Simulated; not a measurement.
## Finding the fault: random alloy of the diamond Si-Ge line, x = 0.625 (64 atoms)

Program: an electronic-structure code. The cell: 40 Ge and 24 Si.

File input.yaml:

```yaml
crystal:
  lattice:
    - [11.30175, 0.0, 0.0]
    - [0.0, 11.30175, 0.0]
    - [0.0, 0.0, 11.30175]
  atoms:
    - { symbol: Ge, position: [0.99926, 0.9999, 0.99622] }
    - { symbol: Ge, position: [0.1279, 0.12183, 0.12351] }
    - { symbol: Ge, position: [0.00089, 0.2478, 0.24813] }
    - { symbol: Si, position: [0.12339, 0.37598, 0.37906] }
    - { symbol: Ge, position: [0.25007, 0.99802, 0.25095] }
    - { symbol: Ge, position: [0.37395, 0.12497, 0.37708] }
    - { symbol: Si, position: [0.24868, 0.25002, 0.99845] }
    - { symbol: Ge, position: [0.37472, 0.37545, 0.12325] }
    - { symbol: Si, position: [0.9994, 0.99958, 0.49887] }
    - { symbol: Si, position: [0.1229, 0.12248, 0.62473] }
    - { symbol: Ge, position: [0.99952, 0.25395, 0.74569] }
    - { symbol: Ge, position: [0.1252, 0.37566, 0.87741] }
    - { symbol: Ge, position: [0.25089, 0.99851, 0.75] }
    - { symbol: Ge, position: [0.37596, 0.12445, 0.87636] }
    - { symbol: Si, position: [0.24669, 0.25306, 0.5026] }
    - { symbol: Si, position: [0.37441, 0.37608, 0.62508] }
    - { symbol: Ge, position: [0.99853, 0.50016, 0.00177] }
    - { symbol: Ge, position: [0.12433, 0.62434, 0.12487] }
    [... 40 atom lines left out ...]
    - { symbol: Ge, position: [0.49936, 0.74845, 0.7507] }
    - { symbol: Ge, position: [0.62444, 0.87395, 0.87703] }
    - { symbol: Si, position: [0.75236, 0.50054, 0.7492] }
    - { symbol: Ge, position: [0.87591, 0.62647, 0.87612] }
    - { symbol: Ge, position: [0.74743, 0.7494, 0.50064] }
    - { symbol: Ge, position: [0.8761, 0.8767, 0.62634] }
kpoints:
  mp_grid: { grid: [1, 1, 1] }
hamiltonian:
  xc: pbe
scf:
  occupations: { method: gaussian, width: 0.05 }
  eigensolver: { kind: { support_functions: { accuracy: normal } } }
  max_iter: 100
output:
  forces: true
```

Launch:

```
dft run input.yaml --threads 4 --pin off --max-ram 8192MiB --backend cpu --events-out ev --progress --plain --runs-dir out
```

What it wrote:

```text
Error: YAML parse error: error: line 77 column 47: unknown variant `normal`, expected one of low, medium, high
  --> <input>:77:47
   |
75 | scf:
76 |   occupations: { method: gaussian, width: 0.05 }
77 |   eigensolver: { kind: { support_functions: { accuracy: normal } } }
   |                                               ^ unknown variant `normal`, expected one of low, medium, high
78 |   max_iter: 100
79 | output:
   |
```

Run time: 0.02 s. Hardware: 4 threads of Arm Neoverse V1, shared host; peak memory 0.022 GiB.

What is at fault here, and what would mend it?

An unknown accuracy word: support_functions.accuracy = "normal".

The fix is to type low, medium or high.

The program refused it before any cycle.

[Logs are printed without paths, hosts, clocks, repeated set-up lines and the standing remarks that a program may print on its own settings, such as how far it seeks lower states.]

[Hosts, paths, dates, database ids (printed as entryN), source tags and the programs' standing remarks are cut or masked in the printed files.]
